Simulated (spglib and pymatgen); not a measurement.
Space group Pnma (No. 62); a = 13.975 Å, b = 8.220 Å, c = 6.563 Å, α = 90.00°, β = 90.00°, γ = 90.00°

| atom | site | symmetry | x | y | z |
|---|---|---|---|---|---|
| Ca | 4a | -1 | 0.0000 | 0.0000 | 0.0000 |
| Ca | 4c | .m. | 0.2282 | 0.2500 | 0.5102 |
| Sn | 4c | .m. | 0.4071 | 0.2500 | 0.0855 |
| S | 4c | .m. | 0.0643 | 0.2500 | 0.2621 |
| S | 4c | .m. | 0.0931 | 0.7500 | 0.2244 |
| S | 8d | 1 | 0.3310 | 0.0229 | 0.2514 |

**Question.** Decompose the zone-centre vibrations into irreducible representations and say which are IR or Raman active.

**Answer.** Point group mmm, 28 atoms in the primitive cell, 84 modes. Γ = 11Ag + 7B1g + 11B2g + 7B3g + 10Au + 14B1u + 10B2u + 14B3u. Acoustic: B1u + B2u + B3u. IR active: 13B1u + 9B2u + 13B3u. Raman active: 11Ag + 7B1g + 11B2g + 7B3g. Silent: 10Au. (Labels as in phonopy's character tables, standard setting.)

Coordinates from mp-866503 of the Materials Project (computed, not measured). By spglib and pymatgen, symprec 0.01 Å.
